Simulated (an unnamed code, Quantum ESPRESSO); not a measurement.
# Na₃BrO (P1, 5 atoms in the cell) computed with different codes at matched settings

Self-consistent single point, at a second geometry (lattice scaled by 0.98). First geometry:

```yaml
crystal:
  lattice:
    - [4.53313, 0.00000, 0.00000]
    - [0.00000, 4.53313, 0.00000]
    - [0.00000, 0.00000, 4.53313]
  atoms:
    - { symbol: Na, position: [0.99079, 0.51104, 0.48914] }
    - { symbol: Na, position: [0.50130, 0.00436, 0.49503] }
    - { symbol: Na, position: [0.52170, 0.49420, 0.98213] }
    - { symbol: Br, position: [0.98300, 0.98813, 0.99949] }
    - { symbol: O, position: [0.50320, 0.50228, 0.53421] }
```

Shared settings, as the unnamed code writes them: kpoints.mp_grid.grid = 4 4 4; scf.occupations.method = fermi_dirac; scf.occupations.width = 0.05 eV. Potentials and cutoffs stand in the table.

```
code                                                             model  ΔF from the first geometry (meV/atom)  pressure (GPa)  largest force (eV/Å)  gap on the mesh (eV)  cutoff
----------------  ----------------------------------------------------  -------------------------------------  --------------  --------------------  --------------------  ------
Quantum ESPRESSO  PBEsol, GBRV 1.5 ultrasoft (PBESOL) pseudopotentials                                   18.9            4.17                 1.898                 2.093   40 Ry
unnamed                                PBEsol, PAW files made with PBE                                   16.2            3.64                 1.815                 2.095  420 eV
```

Size of the force on each atom (eV/Å): Sizes of forces hide their directions.

```csv
code,Na1,Na2,Na3,Br4,O5
Quantum ESPRESSO,0.481,0.132,1.699,0.229,1.898
unnamed code,0.464,0.131,1.606,0.225,1.815
```

Gaps are read on the mesh.

The spread over the programs that give each value: ΔF from the first geometry within 2.7 meV/atom; pressure within 0.53 GPa; largest force within 0.083 eV/Å; gap on the mesh within 0.002 eV.

The unnamed code's pressure is given at a fixed set of plane waves, as the other plane-wave codes print theirs; with its correction for the finite basis it is 3.73 GPa.

The starting cell comes from a database of computed structures (which also holds hypothetical and non-ambient phases and stackings), without a prior relaxation at this level. Its atoms were displaced at random from the sites of space group no. 221. For this run, on top of that: lattice scaled by 0.98.

Keys are those of the unnamed code.
